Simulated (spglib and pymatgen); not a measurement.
```cif
data_Ga4Gd4
_chemical_formula_sum 'Gd4 Ga4'
_space_group_name_H-M_alt 'Cmcm'
_space_group_IT_number 63
_space_group_name_Hall '-C 2c 2'
_cell_length_a 4.25438
_cell_length_b 11.07620
_cell_length_c 4.14298
_cell_angle_alpha 90.000
_cell_angle_beta 90.000
_cell_angle_gamma 90.000
loop_
_atom_site_label
_atom_site_type_symbol
_atom_site_symmetry_multiplicity
_atom_site_Wyckoff_symbol
_atom_site_fract_x
_atom_site_fract_y
_atom_site_fract_z
_atom_site_occupancy
Gd1 Gd 4 c 0.00000 0.35593 0.25000 1
Ga1 Ga 4 c 0.00000 0.06967 0.25000 1
```

Task: Do the factor-group analysis of the Γ-point phonons.

Result: Point group mmm, 4 atoms in the primitive cell, 12 modes. Γ = 2Ag + 2B1g + 2B3g + 2B1u + 2B2u + 2B3u. Acoustic: B1u + B2u + B3u. IR active: B1u + B2u + B3u. Raman active: 2Ag + 2B1g + 2B3g. Silent: none. (Labels as in phonopy's character tables, standard setting.)

Structure: Materials Project mp-20353, relaxed with DFT. By spglib and pymatgen, symprec 0.01 Å.
